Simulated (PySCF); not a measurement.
Ge2H5, multiplicity 2. Atoms are numbered in the order given.

```xyz
7

Ge     1.2314     0.0461     0.0000
Ge    -1.1867    -0.0084     0.0000
H      1.8584    -0.5920    -1.2574
H      1.8584    -0.5920     1.2574
H     -1.7096     0.7140     1.2510
H     -1.7096     0.7140    -1.2510
H     -1.7279    -1.4510     0.0000
```
Charge 0, spin multiplicity 2.

The structure is a stationary point at PBE0-D3(BJ)/def2-TZVP. The isomer is the one that the SMILES or the coordinates give; other isomers of the formula were not compared.

Method: PySCF with PBE0-D3(BJ)/def2-TZVP.

Frequencies are harmonic and unscaled.

```csv
mode,ν (cm⁻¹),IR (km/mol),moving atoms (share of kinetic energy)
1,101,0.1,H 99 %
2,263,0.2,Ge 98 %
3,365,13.1,H 99 %
4,385,12.4,H 98 %
5,542,15.7,H 93 %
6,564,0.4,H 93 %
7,779,340.2,H 97 %
8,854,16.2,H 98 %
9,878,30.1,H 99 %
10,879,37.6,H 99 %
11,2100,107.0,H 99 %
12,2125,89.4,H 99 %
13,2126,92.7,H 98 %
14,2154,80.6,H 99 %
15,2162,134.3,H 98 %
```
